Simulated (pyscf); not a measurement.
PySCF, gas phase, ωB97X-D3(BJ)/def2-SVP geometries. Correlated levels are frozen-core, on RHF or UHF. ΔMP2 is the change of the MP2 total energy from the triple- to the quadruple-zeta basis.

Task: What is the homolytic dissociation enthalpy (298 K, CCSD(T)/def2-TZVPP + ΔMP2(QZVPP)) of the C–C bond of C₄H₆ (SMILES CC1=CC1), to CH₃• + cyclic C₃H₃ (SMILES [C]1=CC1) [doublet]?

Result: C–C to CH₃• + cyclic C₃H₃ (SMILES [C]1=CC1) [doublet]: 102.0 kcal/mol. The radicals are drawn with the spin at the cut bond; how far it spreads was not checked. cyclic C₄H₆ (SMILES CC1=CC1) lies 29.2 kcal/mol over its isomer H₂C=CH–CH=CH₂, and others may lie lower still (electronic energy, ωB97M-D3(BJ)). cyclic C₃H₃ (SMILES [C]1=CC1) [doublet] lies 40.2 kcal/mol over its isomer HC≡C–CH₂•, and others may lie lower still (electronic energy, ωB97M-D3(BJ)). The CCSD(T) − MP2 part came from the unnamed code, without density fitting, on the same reference. A UHF reference is spin-contaminated (<S²> up to 0.92), which harms MP2 most.
